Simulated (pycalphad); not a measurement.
# Phase fractions of Cu-24.09Cr (wt.%)

All values are pycalphad results on the COST 507 light-alloy database (1999) (1 atm), not direct measurements. These are 1990s assessments: newer ones move some temperatures and phases. Phase fractions are per mole of atoms. Diffusion is slow at the low end, where real alloys seldom reach equilibrium.

```json
[
 {"T (°C)": "1527", "LIQUID": "1.000", "BCC_A2": "-", "FCC_A1": "-"},
 {"T (°C)": "1452", "LIQUID": "0.844", "BCC_A2": "0.156", "FCC_A1": "-"},
 {"T (°C)": "1377", "LIQUID": "0.789", "BCC_A2": "0.211", "FCC_A1": "-"},
 {"T (°C)": "1302", "LIQUID": "0.764", "BCC_A2": "0.236", "FCC_A1": "-"},
 {"T (°C)": "1227", "LIQUID": "0.750", "BCC_A2": "0.250", "FCC_A1": "-"},
 {"T (°C)": "1152", "LIQUID": "0.740", "BCC_A2": "0.260", "FCC_A1": "-"},
 {"T (°C)": "1077", "LIQUID": "0.734", "BCC_A2": "0.266", "FCC_A1": "-"},
 {"T (°C)": "1002", "LIQUID": "-", "BCC_A2": "0.276", "FCC_A1": "0.724"},
 {"T (°C)": "927", "LIQUID": "-", "BCC_A2": "0.278", "FCC_A1": "0.722"},
 {"T (°C)": "852", "LIQUID": "-", "BCC_A2": "0.278", "FCC_A1": "0.722"},
 {"T (°C)": "777", "LIQUID": "-", "BCC_A2": "0.279", "FCC_A1": "0.721"},
 {"T (°C)": "702", "LIQUID": "-", "BCC_A2": "0.279", "FCC_A1": "0.721"},
 {"T (°C)": "627", "LIQUID": "-", "BCC_A2": "0.279", "FCC_A1": "0.721"},
 {"T (°C)": "552", "LIQUID": "-", "BCC_A2": "0.279", "FCC_A1": "0.721"},
 {"T (°C)": "477", "LIQUID": "-", "BCC_A2": "0.279", "FCC_A1": "0.721"},
 {"T (°C)": "402", "LIQUID": "-", "BCC_A2": "0.279", "FCC_A1": "0.721"},
 {"T (°C)": "327", "LIQUID": "-", "BCC_A2": "0.279", "FCC_A1": "0.721"},
 {"T (°C)": "252", "LIQUID": "-", "BCC_A2": "0.279", "FCC_A1": "0.721"}
]
```

FCC_A1 is fcc; BCC_A2 is bcc.
